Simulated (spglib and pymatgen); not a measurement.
Space group Pnma (No. 62); a = 11.3514 Å, b = 4.1598 Å, c = 9.0988 Å, α = 90.00°, β = 90.00°, γ = 90.00°

| atom | site | symmetry | x | y | z |
|---|---|---|---|---|---|
| Tm | 4c | .m. | 0.3258 | 0.2500 | 0.3518 |
| Ge | 4c | .m. | 0.1386 | 0.2500 | 0.0855 |
| Ge | 4c | .m. | 0.0593 | 0.2500 | 0.6185 |
| Rh | 4c | .m. | 0.0011 | 0.7500 | 0.1156 |
| Rh | 4c | .m. | 0.2314 | 0.7500 | 0.1919 |
| Rh | 4c | .m. | 0.0615 | 0.2500 | 0.3286 |
| Rh | 4c | .m. | 0.3445 | 0.2500 | 0.0045 |

Question: Do the factor-group analysis of the Γ-point phonons.

Answer: Point group mmm, 28 atoms in the primitive cell, 84 modes. Γ = 14Ag + 7B1g + 14B2g + 7B3g + 7Au + 14B1u + 7B2u + 14B3u. Acoustic: B1u + B2u + B3u. IR active: 13B1u + 6B2u + 13B3u. Raman active: 14Ag + 7B1g + 14B2g + 7B3g. Silent: 7Au. (Labels as in phonopy's character tables, standard setting.)

The structure is the DFT-relaxed one (GGA, GGA+U or r2SCAN) of Materials Project entry mp-1192459. By spglib and pymatgen, symprec 0.01 Å.
